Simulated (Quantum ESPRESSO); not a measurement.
## Habitual settings against a tight run: Rb3I2Br (P1, 6 atoms in the cell)

Self-consistent single point.

```
CELL_PARAMETERS angstrom
     -2.55492     3.63618     7.69662
      2.55492    -3.63618     7.69662
      2.55492     3.63618    -7.69662
ATOMIC_POSITIONS crystal
  Rb 0.34662 0.35181 0.00541
  Rb 0.64908 0.65725 0.99762
  Rb 0.99625 0.00076 0.00328
  I  0.16774 0.67044 0.49974
  I  0.84039 0.32757 0.50138
  Br 0.49992 0.99217 0.49258
```

Method of the run: LDA (PZ), GBRV 1.5 ultrasoft (LDA) pseudopotentials (plane waves; Quantum ESPRESSO).

Base settings: ecutwfc = 40 Ry; ecutrho = 200 Ry; occupations = smearing; smearing = gaussian; degauss = 0.00147 Ry; potentials = {Rb: rb_lda_v1.uspp.F.UPF, I: i_lda_v1.uspp.F.UPF, Br: br_lda_v1.4.uspp.F.UPF}; K_POINTS = automatic 2 3 3 1 1 1; conv_thr = 1e-09 Ry; mixing_beta = 0.5.

Tight run (finer mesh or higher cutoff; not a proven limit): ecutwfc: 40 Ry → 56 Ry; ecutrho: 200 Ry → 280 Ry; conv_thr: 1e-09 Ry → 7.3e-11 Ry; K_POINTS: automatic 2 3 3 1 1 1 → automatic 3 5 5 1 1 1. It gave top of the valence band (on the code's own zero) 0.98 eV; gap on the k-point mesh 3.62 eV; pressure -1.39 GPa; largest force (vector length) 0.098 eV/Å.

Quick runs, as changes from the base:
- A: the base itself
- B: ecutwfc: 40 Ry → 20 Ry; ecutrho: 200 Ry → 100 Ry; smearing: gaussian → marzari-vanderbilt; degauss: 0.00147 Ry → 0.0099958 Ry; conv_thr: 1e-09 Ry → 7.3e-05 Ry; K_POINTS: automatic 2 3 3 1 1 1 → automatic 2 2 2 1 1 1
- C: ecutwfc: 40 Ry → 45 Ry; ecutrho: 200 Ry → 360 Ry; smearing: gaussian → methfessel-paxton; degauss: 0.00147 Ry → 0.036749 Ry; pseudopotentials: {Rb: rb_lda_v1.uspp.F.UPF, I: i_lda_v1.uspp.F.UPF, Br: br_lda_v1.4.uspp.F.UPF} → {Rb: Rb_ONCV_PBE-1.0.oncvpsp.upf, I: I.pbe-n-kjpaw_psl.0.2.UPF, Br: br_pbe_v1.4.uspp.F.UPF}; K_POINTS: automatic 2 3 3 1 1 1 → automatic 3 3 3 1 1 1; input_dft: default → pbesol [PBEsol]
- D: ecutwfc: 40 Ry → 45 Ry; ecutrho: 200 Ry → 360 Ry; conv_thr: 1e-09 Ry → 7.3e-06 Ry; pseudopotentials: {Rb: rb_lda_v1.uspp.F.UPF, I: i_lda_v1.uspp.F.UPF, Br: br_lda_v1.4.uspp.F.UPF} → {Rb: Rb_ONCV_PBE-1.0.oncvpsp.upf, I: I.pbe-n-kjpaw_psl.0.2.UPF, Br: br_pbe_v1.4.uspp.F.UPF}; K_POINTS: automatic 2 3 3 1 1 1 → automatic 1 1 1 1 1 1; input_dft: default → pbesol [PBEsol]

Dashes: time of B, under 30 s; energy of C, D, another energy zero; gap of D, left out as unsure on this mesh or at this smearing.

Gaps are read on each run's own mesh, which may miss the band edges.

† marks runs with another functional, U, potentials or spin treatment: their distance from the tight run is not a convergence error alone.

The count of work is k-points × plane waves × bands × iterations; it is no time. Core times come from one kind of shared machine and are given to one figure; runs under 30 s give none.

The starting cell comes from a database of computed structures (which also holds hypothetical and non-ambient phases and stackings), without a prior relaxation at this level. Its atoms were displaced at random from the sites of space group no. 71. Spin-orbit coupling is off. The shifted mesh does not hold Γ, so a gap read on it misses any band edge there.

```tsv
run	energy less tight (meV/atom)	pressure less tight (GPa)	largest miss in a force vector (eV/Å)	gap on the mesh less tight (eV)	count of work / tight	core time / tight (rough)
A	0.7	0.00	0.001	0.213	0.13	0.1
B	34.9	-0.37	0.006	0.281	0.0034	–
C†	–	0.98	0.019	0.276	0.072	0.06
D†	–	2.74	0.194	–	0.0028	0.02
```

Among the runs at the tight run's level, the energy misses run from 0.7 to 34.9 meV/atom.

Left out of this page: 1 run of the series outside the window shown, repeating another row's setting, or not comparable.
